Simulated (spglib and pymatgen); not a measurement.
Space group Pa-3 (No. 205); a = b = c = 5.4047 Å, α = β = γ = 90.00°

```tsv
atom	site	symmetry	x	y	z
Cd	4b	.-3.	0.5000	0.5000	0.5000
O	8c	.3.	0.0803	0.0803	0.0803
```

Q: Expand the sites to the full conventional cell.

A: 12 atoms, in fractional coordinates:

| atom | x | y | z |
|---|---|---|---|
| Cd | 0.0000 | 0.0000 | 0.5000 |
| Cd | 0.0000 | 0.5000 | 0.0000 |
| Cd | 0.5000 | 0.0000 | 0.0000 |
| Cd | 0.5000 | 0.5000 | 0.5000 |
| O | 0.0803 | 0.0803 | 0.0803 |
| O | 0.0803 | 0.4197 | 0.5803 |
| O | 0.4197 | 0.5803 | 0.0803 |
| O | 0.4197 | 0.9197 | 0.5803 |
| O | 0.5803 | 0.0803 | 0.4197 |
| O | 0.5803 | 0.4197 | 0.9197 |
| O | 0.9197 | 0.5803 | 0.4197 |
| O | 0.9197 | 0.9197 | 0.9197 |

Coordinates from mp-2310 of the Materials Project (computed, not measured). Worked out with spglib and pymatgen to 0.01 Å.
